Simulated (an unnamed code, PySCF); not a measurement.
Species: Li3 (charge 0, doublet). SMILES: [Li][Li][Li]
Coordinates optimised at B3LYP-D3(BJ)/def2-TZVP (unnamed code):
```xyz
3

Li    -1.1991    -0.8538     0.0158
Li     1.5842    -0.9560    -0.0058
Li    -0.3851     1.8097    -0.0100
```
Charge 0, spin multiplicity 2.

Unscaled harmonic wavenumbers (cm⁻¹) in rising order, each level at the stationary point that it reaches from this structure (no distance between atoms moves by over 0.3 Å); the order of modes can differ between levels, and a negative number is imaginary. B3LYP-D3(BJ)/def2-TZVP (PySCF, at the structure above): 143, 187, 314.

HF/6-31G* (unnamed code): 166, 242, 317. Zero-point energy 1.0 against 0.9 kcal/mol.

B3LYP/6-31G* (unnamed code): 152, 191, 324. Zero-point energy 1.0 against 0.9 kcal/mol.
